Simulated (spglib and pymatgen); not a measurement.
```cif
data_Cr16Mg8O32
_chemical_formula_sum 'Mg8 Cr16 O32'
_space_group_name_H-M_alt 'Fd-3m :1'
_space_group_IT_number 227
_space_group_name_Hall 'F 4d 2 3 -1d'
_cell_length_a 8.36015
_cell_length_b 8.36015
_cell_length_c 8.36015
_cell_angle_alpha 90.000
_cell_angle_beta 90.000
_cell_angle_gamma 90.000
loop_
_atom_site_label
_atom_site_type_symbol
_atom_site_symmetry_multiplicity
_atom_site_Wyckoff_symbol
_atom_site_fract_x
_atom_site_fract_y
_atom_site_fract_z
_atom_site_occupancy
Mg1 Mg 8 b 0.50000 0.50000 0.50000 1
Cr1 Cr 16 c 0.12500 0.12500 0.12500 1
O1 O 32 e 0.36357 0.36357 0.36357 1
```

Q: Compute the powder pattern for Cu Kα radiation (λ = 1.54184 Å).

A: Simulated powder pattern, Cu Kα, λ = 1.54184 Å (kinematic, ideal powder, no thermal factors, no anomalous dispersion; the 30 strongest lines at most, above 1 %, up to 2θ = 90°):

| 2θ (°) | d (Å) | I/Imax (%) | hkl |
|---|---|---|---|
| 18.38 | 4.827 | 73 | (111) |
| 30.24 | 2.956 | 12 | (220) |
| 35.62 | 2.521 | 100 | (311) |
| 37.26 | 2.413 | 12 | (222) |
| 43.29 | 2.090 | 58 | (400) |
| 47.40 | 1.918 | 5.1 | (331) |
| 53.71 | 1.707 | 3.7 | (422) |
| 57.26 | 1.609 | 39 | (511)+(333) |
| 62.88 | 1.478 | 57 | (440) |
| 66.12 | 1.413 | 9.0 | (531) |
| 71.35 | 1.322 | 1.2 | (620) |
| 74.41 | 1.275 | 9.7 | (533) |
| 75.42 | 1.260 | 6.6 | (622) |
| 79.42 | 1.207 | 8.2 | (444) |
| 82.38 | 1.171 | 4.9 | (551)+(711) |
| 87.27 | 1.117 | 2.2 | (642) |

The structure is the DFT-relaxed one (GGA, GGA+U or r2SCAN) of Materials Project entry mp-19202. By spglib and pymatgen, symprec 0.01 Å.
